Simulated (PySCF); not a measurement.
Gas-phase reaction: AlH₃.NH₃ + 2 CH₂ → Al(CH₃)₂NH₂ + H₂

Computed with PySCF and rigid-rotor harmonic-oscillator thermochemistry at 1 bar. † marks an energy on the PBE0/def2-TZVP geometry and frequencies; other levels use their own. MP2 freezes the core. 6-31G* has spherical d functions here. Open shells (unrestricted): CH₂ (multiplicity 3); the rest are closed-shell singlets. B3LYP is the form with VWN-RPA correlation. Adducts (AlH₃.NH₃) have no counterpoise correction, and HF, PBE, BLYP, B3LYP and PBE0 lack dispersion. Methyl groups turn as free rotors in Al(CH₃)₂NH₂. AlH₃.NH₃, Al(CH₃)₂NH₂: computed as isolated molecules; such fragments, hydroxides, amides, oligomers or adducts are transient or little studied in the gas. MP2 isn't extrapolated to the basis-set limit; its ΔH°(298 K) is -831.6 kJ in def2-SVP and -894.1 kJ in def2-TZVPP. The harmonic model lacks anharmonicity and excited electronic states, which grow with temperature; levels with a mode under 35 cm⁻¹ are left out.

```
level               ΔE electronic, kJ  ΔH°(298 K), kJ  ΔS°(298 K), J/K  ΔG°(800 K), kJ
------------------  -----------------  --------------  ---------------  --------------
B3LYP/6-31G*                     -881            -852             -187            -701
B3LYP/def2-TZVP†                 -890            -861             -186            -712
BLYP/def2-TZVP†                  -895            -866             -186            -717
HF/def2-TZVP†                    -601            -572             -186            -423
MP2/def2-SVP†                    -860            -832             -186            -682
PBE/def2-TZVP†                   -917            -888             -186            -739
r2SCAN/def2-TZVP†                -870            -842             -186            -692
ωB97M-V/def2-TZVP†               -917            -888             -186            -739
ωB97X-V/def2-TZVP†               -922            -893             -186            -744
```
ΔH° is lowest at ωB97X-V/def2-TZVP† and highest at HF/def2-TZVP†. No reference value is set beside these.
